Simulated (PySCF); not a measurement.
PySCF job for Sn(OH)3(SiH3) (H6O3SiSn), SMILES [SiH3][Sn]([OH])([OH])[OH], TDDFT-CAM-B3LYP/def2-SVPD. Geometry optimised at PBE0-D3(BJ)/def2-SVP. The structure was generated by enumeration; whether it is a known compound was not checked. The def2 effective core potentials stand for the cores of Sn; spin–orbit coupling is left out. One conformer was computed; it need not be the lowest.

```python
import numpy as np
from pyscf import gto, scf, dft, tdscf

mol = gto.M(
    atom='''
    O    -0.90020304    1.57924105    1.02557340
    Sn   -0.00000000   -0.00000000    0.22894771
    O     1.81776438   -0.01002182    1.02557340
    O    -0.91756134   -1.56921922    1.02557339
    Si    0.00000000    0.00000000   -2.32944782
    H    -1.57802623    1.28961555    1.64942363
    H     1.90585294    0.72180302    1.64942363
    H    -0.32782670   -2.01141858    1.64942362
    H    -1.40467499   -0.16650574   -2.79904956
    H     0.55813929    1.29973710   -2.79904956
    H     0.84653570   -1.13323135   -2.79904957
    ''',
    basis='def2-SVPD',
    ecp={'Sn': 'def2-svp'},
    charge=0,
    spin=0,
    symmetry=True,
    max_memory=1600,
    verbose=4,
)
mf = dft.RKS(mol, xc='cam-b3lyp').density_fit(auxbasis='def2-universal-jkfit')
mf.grids.level = 3
mf.conv_tol = 1e-9
mf.max_cycle = 100
mf.kernel()
mf.grids = dft.Grids(mol).set(level=1).build(with_non0tab=True)  # coarser grid for the response kernel
td = tdscf.TDDFT(mf)
td.singlet = True
td.nstates = 10
td.conv_tol = 1e-4
td.positive_eig_threshold = 1e-6
td.kernel(x0=td.get_init_guess(mf, 15))
td.analyze()
tt = tdscf.TDA(mf)
tt.singlet = False
tt.nstates = 4
tt.conv_tol = 1e-4
tt.positive_eig_threshold = 1e-6
tt.kernel(x0=tt.get_init_guess(mf, 9))
tt.analyze(verbose=3)
```

Log of the run:

```
PySCF version 2.14.0

[INPUT] verbose = 4
[INPUT] num. atoms = 11
[INPUT] num. electrons = 66
[INPUT] charge = 0
[INPUT] spin (= nelec alpha-beta = 2S) = 0
[INPUT] symmetry True subgroup None
[INPUT] Mole.unit = angstrom
[INPUT] Symbol           X                Y                Z      unit          X                Y                Z       unit  Magmom
[INPUT]  1 O     -0.900203040000   1.579241050000   1.025573400000 AA   -1.701137202101   2.984333069171   1.938052846639 Bohr   0.0
[INPUT]  2 Sn     0.000000000000   0.000000000000   0.228947710000 AA    0.000000000000   0.000000000000   0.432648468746 Bohr   0.0
[INPUT]  3 O      1.817764380000  -0.010021820000   1.025573400000 AA    3.435076837190  -0.018938495070   1.938052846639 Bohr   0.0
[INPUT]  4 O     -0.917561340000  -1.569219220000   1.025573390000 AA   -1.733939635089  -2.965394555204   1.938052827742 Bohr   0.0
[INPUT]  5 Si     0.000000000000   0.000000000000  -2.329447820000 AA    0.000000000000   0.000000000000  -4.402018401265 Bohr   0.0
[INPUT]  6 H     -1.578026230000   1.289615550000   1.649423630000 AA   -2.982037392080   2.437020195480   3.116958924086 Bohr   0.0
[INPUT]  7 H      1.905852940000   0.721803020000   1.649423630000 AA    3.601540090297   1.364010023684   3.116958924086 Bohr   0.0
[INPUT]  8 H     -0.327826700000  -2.011418580000   1.649423620000 AA   -0.619502679320  -3.801030238062   3.116958905189 Bohr   0.0
[INPUT]  9 H     -1.404674990000  -0.166505740000  -2.799049560000 AA   -2.654451025126  -0.314650246768  -5.289437077484 Bohr   0.0
[INPUT] 10 H      0.558139290000   1.299737100000  -2.799049560000 AA    1.054730397459   2.456147152936  -5.289437077484 Bohr   0.0
[INPUT] 11 H      0.846535700000  -1.133231350000  -2.799049570000 AA    1.599720627667  -2.141496887271  -5.289437096382 Bohr   0.0

nuclear repulsion = 359.249261983741
point group symmetry = C3, use subgroup C1
symmetry origin: [ 2.01034707e-10  1.60827754e-09 -5.42793661e-09]
symmetry axis x: [ 8.95785606e-01  4.44486386e-01 -1.87446405e-09]
symmetry axis y: [-4.44486386e-01  8.95785606e-01 -1.57729676e-09]
symmetry axis z: [9.78030963e-10 2.24609358e-09 1.00000000e+00]
num. orbitals of irrep A = 173
number of shells = 73
number of NR pGTOs = 268
number of NR cGTOs = 173
basis = def2-SVPD
ecp = {'Sn': 'def2-svp'}


[settings echo left out]
init E= -709.110312041162
  HOMO = -0.659216912924417  LUMO = -0.605071830089778  gap/eV = 1.47336
cycle= 1 E= -731.077441662006  delta_E=  -22  |g|=  2.7  |ddm|= 12.4

WARN: HOMO -0.0358353936885074 == LUMO -0.0358351178931245

cycle= 2 E= -726.026861627273  delta_E= 5.05  |g|=  4.8  |ddm|= 37.4
  HOMO = -0.292771455804177  LUMO = -0.0568612702395086  gap/eV = 6.41944
cycle= 3 E= -732.598853354395  delta_E= -6.57  |g|= 0.863  |ddm|=   36
  HOMO = -0.299569104245617  LUMO = -0.026958527198263  gap/eV = 7.41811
cycle= 4 E= -732.721505787907  delta_E= -0.123  |g|= 0.608  |ddm|= 1.62
  HOMO = -0.34354532813282  LUMO = -0.0196291111110969  gap/eV = 8.81421
cycle= 5 E= -732.789748206081  delta_E= -0.0682  |g|= 0.0758  |ddm|= 0.652
  HOMO = -0.34901653597834  LUMO = -0.0142639036016695  gap/eV = 9.10908
cycle= 6 E= -732.791434503936  delta_E= -0.00169  |g|= 0.0315  |ddm|= 0.151
  HOMO = -0.352026128271429  LUMO = -0.0150145472455887  gap/eV = 9.17055
cycle= 7 E= -732.79159312041  delta_E= -0.000159  |g|= 0.0203  |ddm|= 0.0486
  HOMO = -0.353347234648247  LUMO = -0.0152222237751174  gap/eV = 9.20085
cycle= 8 E= -732.791676241433  delta_E= -8.31e-05  |g|= 0.00279  |ddm|= 0.0239
  HOMO = -0.352966619821068  LUMO = -0.0149012966858322  gap/eV = 9.19923
cycle= 9 E= -732.79167864537  delta_E= -2.4e-06  |g|= 0.000615  |ddm|= 0.00574
  HOMO = -0.352995781046541  LUMO = -0.0149267721561453  gap/eV = 9.19933
cycle= 10 E= -732.791678787441  delta_E= -1.42e-07  |g|= 0.000101  |ddm|= 0.00172
  HOMO = -0.352976560406628  LUMO = -0.014912437645083  gap/eV = 9.19919
cycle= 11 E= -732.791678793553  delta_E= -6.11e-09  |g|= 2.03e-05  |ddm|= 0.00044
  HOMO = -0.352978101198198  LUMO = -0.0149135887088895  gap/eV = 9.19920
cycle= 12 E= -732.791678793806  delta_E= -2.53e-10  |g|= 1.51e-05  |ddm|= 8.34e-05
  HOMO = -0.352977606969272  LUMO = -0.0149132887719138  gap/eV = 9.19920
Extra cycle  E= -732.79167879377  delta_E= 3.55e-11  |g|= 2.31e-05  |ddm|= 3.64e-05
converged SCF energy = -732.79167879377
tot grids = 44816
Overwritten attributes  positive_eig_threshold  of <class 'pyscf.tdscf.rks.TDDFT'>


******** <class 'pyscf.tdscf.rks.TDDFT'> for <class 'pyscf.df.df_jk.DFRKS'> ********
nstates = 10 singlet
deg_eia_thresh = 1.000e-03
wfnsym = None
conv_tol = 0.0001
eigh lindep = 1e-12
eigh level_shift = 0
eigh max_cycle = 100


Excitation energies (eV)
[6.23665809 6.43465703 6.43475045 7.04789516 7.04794295 7.290341
 7.50858136 7.50864931 7.5721818  7.75761756]

** Singlet excitation energies and oscillator strengths **
Excited State   1:    A      6.23666 eV    198.80 nm  f=0.3368
      28 -> 34        0.14589
      33 -> 34       -0.66148
Excited State   2:    A      6.43466 eV    192.68 nm  f=0.0162
      31 -> 35        0.12140
      32 -> 34        0.56515
      32 -> 36       -0.12140
      33 -> 36       -0.28348
Excited State   3:    A      6.43475 eV    192.68 nm  f=0.0162
      31 -> 34        0.56515
      31 -> 36        0.12139
      32 -> 35        0.12141
      33 -> 35       -0.28347
Excited State   4:    A      7.04790 eV    175.92 nm  f=0.1074
      31 -> 34       -0.13861
      32 -> 34        0.24843
      33 -> 35       -0.27669
      33 -> 36        0.54303
Excited State   5:    A      7.04794 eV    175.92 nm  f=0.1074
      31 -> 34        0.24843
      32 -> 34        0.13861
      33 -> 35        0.54303
      33 -> 36        0.27669
Excited State   6:    A      7.29034 eV    170.07 nm  f=0.0436
      28 -> 34       -0.31351
      31 -> 35       -0.40399
      32 -> 36       -0.40413
      33 -> 34       -0.14364
Excited State   7:    A      7.50858 eV    165.12 nm  f=0.0842
      30 -> 34       -0.48743
      31 -> 34        0.13834
      31 -> 35       -0.12626
      31 -> 36       -0.25047
      32 -> 35       -0.25113
      32 -> 36        0.12617
Excited State   8:    A      7.50865 eV    165.12 nm  f=0.0842
      29 -> 34       -0.48742
      31 -> 35        0.25085
      31 -> 36       -0.12619
      32 -> 34       -0.13832
      32 -> 35       -0.12624
      32 -> 36       -0.25079
Excited State   9:    A      7.57218 eV    163.74 nm  f=0.0072
      31 -> 36       -0.46511
      32 -> 35        0.46479
Excited State  10:    A      7.75762 eV    159.82 nm  f=0.0045
      29 -> 34        0.31764
      30 -> 34       -0.22681
      31 -> 35        0.35536
      31 -> 36        0.10152
      32 -> 34       -0.14043
      32 -> 35        0.10151
      32 -> 36       -0.35532

** Transition electric dipole moments (AU) **
state          X           Y           Z        Dip. S.      Osc.
  1         0.0000      0.0000     -1.4846      2.2040      0.3368
  2        -0.1072     -0.3022     -0.0002      0.1028      0.0162
  3         0.3022     -0.1072      0.0000      0.1028      0.0162
  4        -0.7561      0.2242     -0.0000      0.6220      0.1074
  5        -0.2242     -0.7561     -0.0000      0.6219      0.1074
  6        -0.0002      0.0001     -0.4941      0.2441      0.0436
  7         0.6763      0.0166      0.0000      0.4577      0.0842
  8        -0.0166      0.6763      0.0001      0.4577      0.0842
  9         0.0005      0.0001     -0.1976      0.0390      0.0072
 10         0.1528     -0.0137      0.0000      0.0235      0.0045

WARN: ECP detected. Skipping calculation of transition velocity and magnetic dipole moments, which have not yet been implemented.

Overwritten attributes  positive_eig_threshold  of <class 'pyscf.tdscf.rks.TDA'>


******** <class 'pyscf.tdscf.rks.TDA'> for <class 'pyscf.df.df_jk.DFRKS'> ********
nstates = 4 triplet
deg_eia_thresh = 1.000e-03
wfnsym = None
conv_tol = 0.0001
eigh lindep = 1e-12
eigh level_shift = 0
eigh max_cycle = 100


Excitation energies (eV)
[5.33452737 5.89297671 5.8930318  6.20341226]

** Triplet excitation energies and oscillator strengths **
Excited State   1:    A      5.33453 eV    232.42 nm  f=0.0000
Excited State   2:    A      5.89298 eV    210.39 nm  f=0.0000
Excited State   3:    A      5.89303 eV    210.39 nm  f=0.0000
Excited State   4:    A      6.20341 eV    199.86 nm  f=0.0000
```

The run crashed.
